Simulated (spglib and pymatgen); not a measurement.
The cell below is in an arbitrary setting: basis, origin, orientation and order of atoms are not standard.

```xyz
36
Lattice="0.5923 -6.3628 -6.0170 -0.9371 -13.1387 -3.2170 -8.6373 -7.7351 -3.7634" Properties=species:S:1:pos:R:3 pbc="T T T"
O     -2.8897    -4.9350    -2.6429
O      0.1962    -5.6688    -4.1071
O     -4.8274   -21.1261    -9.4105
O     -0.6677   -11.1568    -3.9891
O     -5.9104   -15.7618    -6.0210
O     -2.8139   -10.3516    -6.2076
O     -4.1746   -15.3119    -7.7264
O     -4.9524   -18.2261    -8.1289
O     -0.6754   -12.0322    -6.7659
O     -0.3834    -3.8324    -2.4562
O     -5.2800   -10.1169    -6.5075
O     -3.8827    -7.1121    -3.4167
O     -8.2220   -24.2563   -11.1419
O     -7.9154   -16.7625    -7.4385
O     -4.7543   -13.4755    -6.0755
O     -0.3300    -9.5083    -5.9189
O     -4.2280    -9.6359    -4.2637
O     -1.6684   -14.2093    -7.5397
O     -7.8007   -21.6220   -11.2012
O     -6.3317   -18.3960    -5.9617
O     -9.1800   -21.7920    -9.0341
O     -2.0269   -16.7620    -8.0918
O     -3.4682   -15.5210    -5.3078
O     -1.7441    -8.7927    -3.9750
P     -0.5172    -9.7183    -4.3572
P     -4.0409    -9.4259    -5.8254
P     -4.5743   -14.9415    -6.2521
P     -0.5121   -13.5936    -6.6875
P     -4.0460    -5.5506    -3.4951
P     -0.9208   -17.3414    -7.1476
Rb    -3.0437   -12.9601    -3.6913
Rb    -6.4232   -14.5016    -9.4260
Rb    -6.7722   -12.3778    -4.5200
V     -1.3176   -10.3794    -7.3545
V     -7.3624   -16.8276    -5.5730
V     -3.2405    -8.7649    -2.8281
```

Task: Find the space group, the conventional cell and the occupied Wyckoff positions.

Result: Triclinic, point group -1, Pearson symbol aP36; the primitive cell holds 36 atoms. Sites, in one of the equivalent choices of origin:

Space group P-1 (No. 2); a = 7.489 Å, b = 8.777 Å, c = 9.423 Å, α = 64.46°, β = 68.06°, γ = 67.31°

```csv
atom,site,symmetry,x,y,z
Rb,2i,1,0.1383,0.6595,0.0310
Rb,1g,-1,0.0000,0.5000,0.5000
V,2i,1,0.7014,0.2119,0.4373
V,1d,-1,0.5000,0.0000,0.0000
P,2i,1,0.5460,0.6226,0.2709
P,2i,1,0.3980,0.1669,0.2759
P,2i,1,0.0606,0.9338,0.2799
O,2i,1,0.3627,0.2355,0.8828
O,2i,1,0.4910,0.3177,0.5817
O,2i,1,0.3670,0.5992,0.2567
O,2i,1,0.7223,0.4473,0.2951
O,2i,1,0.5393,0.2237,0.3208
O,2i,1,0.2226,0.3169,0.2335
O,2i,1,0.3353,0.0097,0.4257
O,2i,1,0.5366,0.0938,0.1339
O,2i,1,0.0472,0.1492,0.7585
O,2i,1,0.1216,0.8202,0.4444
O,2i,1,0.2547,0.9732,0.1419
O,2i,1,0.9312,0.1197,0.2918
```

Structure: Materials Project mp-818600, relaxed with DFT. Analysis: spglib and pymatgen, 0.01 Å.
